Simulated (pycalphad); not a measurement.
An equivalent pycalphad script:

```python
from pycalphad import Database, equilibrium, calculate, variables as v
import numpy as np
db = Database('COST507.tdb')
comps = ['AL', 'CR', 'VA']
phases = ['AL11CR2', 'AL13CR2', 'AL4CR', 'AL8CR5_H', 'AL8CR5_L', 'AL9CR4_H', 'AL9CR4_L', 'ALCR2', 'BCC_A2', 'FCC_A1', 'LIQUID']
eq = equilibrium(db, comps, phases, {v.X('CR'): 0.0025, v.T: np.arange(1850, 499, -25), v.P: 101325, v.N: 1}, output=['HM', 'SM'])
```

Computed with pycalphad from the COST 507 light-alloy database (1999), at 1 atm. These are 1990s assessments: newer ones move some temperatures and phases. Amounts are mole fractions of atoms. Kinetics are ignored, which matters at the lower temperatures.

Results at three of the temperatures:

```
T = 1400.00 K, P = 101325 Pa, N = 1 mol of atoms
G = -74631 J/mol, H = 43587 J/mol, S = 84.44 J/(mol K)  (SER reference)
chemical potentials (J/mol): Al -74411, Cr -162581
phase             fraction      x(Al)      x(Cr)
LIQUID              1.0000     0.9975     0.0025
```

```
T = 575.00 K, P = 101325 Pa, N = 1 mol of atoms
G = -19036 J/mol, H = 7034 J/mol, S = 45.34 J/(mol K)  (SER reference)
chemical potentials (J/mol): Al -18841, Cr -96852
phase             fraction      x(Al)      x(Cr)
FCC_A1              0.9818     0.9999   6.98e-05
AL13CR2             0.0182     0.8667     0.1333
```

```
T = 550.00 K, P = 101325 Pa, N = 1 mol of atoms
G = -17918 J/mol, H = 6341 J/mol, S = 44.11 J/(mol K)  (SER reference)
chemical potentials (J/mol): Al -17722, Cr -96142
phase             fraction      x(Al)      x(Cr)
FCC_A1              0.9816     1.0000    4.4e-05
AL13CR2             0.0184     0.8667     0.1333
```

Changes of the phase set, refined by bisection:

```
T (K)      phases above      phases below
-----  ----------------  ----------------
962.1            liquid  AL13CR2 + liquid
934.8  AL13CR2 + liquid      fcc + liquid
934.4      fcc + liquid               fcc
888.8               fcc     AL13CR2 + fcc
```

Database names, with the compositions (at.%) that they take in these runs: AL13CR2: Al 87 Cr 13. FCC_A1 is fcc.
